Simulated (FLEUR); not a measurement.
Input and output of a self-consistent single point for BaTe (Fm-3m, 2 atoms in the cell) (FLEUR).

Method: PBEsol, all-electron FLAPW (FLEUR), scalar-relativistic valence.

```yaml
crystal:
  lattice:
    - [0.00000, 3.50000, 3.50000]
    - [3.50000, 0.00000, 3.50000]
    - [3.50000, 3.50000, 0.00000]
  atoms:
    - { symbol: Ba, position: [0.00000, 0.00000, 0.00000] }
    - { symbol: Te, position: [0.50000, 0.50000, 0.50000] }
```

Reference input (self-consistent single point, DFT, PBE, all-electron FLAPW (FLEUR), scalar-relativistic valence): Kmax = 3.8 1/bohr; GmaxXC = 15.2 1/bohr; xcFunctional = pbe; jspins = 1; l_soc = F; mode = hist; fermiSmearingEnergy = 0.00036749 Htr; mesh (inpgen div1-3) = 8 8 8; inpgen gamma flag = true; Gmax = 15.2 1/bohr; numbands = 0; maxIterBroyd = 15. This run's input differs from it in these lines:

```diff
@@ -14,2 +14,3 @@
 &comp jspins=1 /
+&exco xctyp='PBEs' /
 &kpt div1=8 div2=8 div3=8 gamma=t /
@@ -26,3 +27,3 @@
       <coreElectrons ctail="T" frcor="F" kcrel="0" coretail_lmax="0"/>
-      <xcFunctional name="pbe" relativisticCorrections="F"/>
+      <xcFunctional name="PBEs" relativisticCorrections="F"/>
       <magnetism jspins="1"/>
```

Output, abridged:

```
 Iteration:     1   Distance:       3.44235935 me/bohr^3
 Iteration:     2   Distance:       3.20427836 me/bohr^3
 Iteration:     3   Distance:       1.51728791 me/bohr^3
 Iteration:     4   Distance:       0.52342648 me/bohr^3
 Iteration:     5   Distance:       0.45364893 me/bohr^3
   [... 5 lines left out ...]
 Iteration:    11   Distance:       0.00056716 me/bohr^3
 Iteration:    12   Distance:       0.00025025 me/bohr^3
 Iteration:    13   Distance:       0.00005675 me/bohr^3
 Iteration:    14   Distance:       0.00000424 me/bohr^3
 Run finished successfully
 Stop message:
   Structural relaxation: Done

[file out, last iteration]
             iter=     15
[...]
          total density-effective poten   -2.5002412681E+04
          total charge density-energy d   -3.6843834198E+02
 Updated energy parameters for spin:           1
[...]
 fermi energy and band-weighting factors:

[...]
FERMIE:
          first approx. to ef    (T=0)  :   0.189523 htr   (energy of the highest occ. eigenvalue)
          number of occ. states  (T=0)  :        377
          first approx. to seigv (T=0)  : -13.412466 htr
          sum of weights of occ. states :  13.000000
          sum of semicore charge        :   0.000000 e
FERHIS:  Fermi-Energy by histogram:
          bandgap                     :   0.055637 htr
   [... lines left out ...]
          charge neutrality (T=0)     :   0.000000    (zero if the highest occ. eigenvalue is "entirely" occupied)
 Direct bandgap for spin            1 :    6.8815397858213168E-002  Htr
 ---->    free energy=                    -14930.3371982412 htr
   [... lines left out ...]
      extrapolation for T->0
 ---->    total electron energy=          -14930.3371982412 htr
 ***** TOTAL FORCES ON ATOMS *****
 TOTAL FORCE FOR ATOM TYPE=  1  X=  0.000   Y=  0.000   Z=  0.000
                       FX_TOT= 0.000000 FY_TOT= 0.000000 FZ_TOT= 0.000000
 TOTAL FORCE FOR ATOM TYPE=  2  X=  6.614   Y=  6.614   Z=  6.614
                       FX_TOT= 0.000000 FY_TOT= 0.000000 FZ_TOT= 0.000000
 Structural relaxation: Done
```

The run converged in 14 iterations. FLEUR gives forces in its relaxation mode, with a further iteration, so its stop message speaks of a relaxation. Against the reference run the gap on the mesh goes from 1.600 to 1.514 eV.

The starting cell has typed, rounded lattice constants, without a prior relaxation at this level. Spin-orbit coupling is off. Values depend on the basis (sphere radii, cutoffs, local orbitals), which need not be converged.

Cost on one core of a shared machine: roughly 90 s.
